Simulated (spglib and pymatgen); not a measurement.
Space group Fm-3m (No. 225); a = 11.1220 Å, b = 11.1220 Å, c = 11.1220 Å, α = 90.00°, β = 90.00°, γ = 90.00°

| atom | site | symmetry | x | y | z |
|---|---|---|---|---|---|
| Cs | 8c | -43m | 0.2500 | 0.2500 | 0.2500 |
| Na | 4b | m-3m | 0.5000 | 0.5000 | 0.5000 |
| Pr | 4a | m-3m | 0.0000 | 0.0000 | 0.0000 |
| Cl | 24e | 4m.m | 0.0000 | 0.0000 | 0.2479 |

Q: Decompose the zone-centre vibrations into irreducible representations and say which are IR or Raman active.

A: Point group m-3m, 10 atoms in the primitive cell, 30 modes. Γ = A1g + Eg + T1g + 2T2g + 5T1u + T2u. Acoustic: T1u. IR active: 4T1u. Raman active: A1g + Eg + 2T2g. Silent: T1g + T2u. (Labels as in phonopy's character tables, standard setting.)

Q: Which tensor components does the point group allow?

A: 
* **Point group**: m-3m
* **Centre of inversion**: yes
* **Chiral (Sohncke) group**: no
* **Spontaneous polarisation**: forbidden
* **Dielectric tensor**: 1 independent; non-zero ε11, ε22, ε33
* **Piezoelectric tensor**: all zero
* **Elastic tensor**: 3 independent; non-zero C11, C12, C13, C22, C23, C33, C44, C55, C66

(Cartesian frame: a along x, b in the xy plane; Voigt indices.)

Coordinates from mp-1111820 of the Materials Project (computed, not measured). Worked out with spglib and pymatgen to 0.01 Å.
